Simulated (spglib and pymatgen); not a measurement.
```cif
data_Be4Pd12
_chemical_formula_sum 'Be4 Pd12'
_space_group_name_H-M_alt 'Cmcm'
_space_group_IT_number 63
_space_group_name_Hall '-C 2c 2'
_cell_length_a 2.85437
_cell_length_b 9.64298
_cell_length_c 7.63248
_cell_angle_alpha 90.000
_cell_angle_beta 90.000
_cell_angle_gamma 90.000
loop_
_atom_site_label
_atom_site_type_symbol
_atom_site_symmetry_multiplicity
_atom_site_Wyckoff_symbol
_atom_site_fract_x
_atom_site_fract_y
_atom_site_fract_z
_atom_site_occupancy
Be1 Be 4 c 0.00000 0.25319 0.25000 1
Pd1 Pd 4 c 0.00000 0.56683 0.25000 1
Pd2 Pd 8 f 0.00000 0.13624 0.56064 1
```

Question: What layers does a cut along (100) meet, and what is the surface unit cell?

Answer: Surface mesh 7.632 Å × 9.643 Å, angle 90.0°, area 73.60 Å². The stacking repeats (up to a lateral shift) every 1.427 Å. Layers (atoms within 0.1 Å grouped), per mesh:

```json
[
 {"layer": "1", "height (Å)": "0.00", "atoms": "Be2 Pd6", "gap to next (Å)": "1.43"}
]
```

The structure is the DFT-relaxed one (GGA, GGA+U or r2SCAN) of Materials Project entry mp-13453. Worked out with spglib and pymatgen to 0.01 Å.
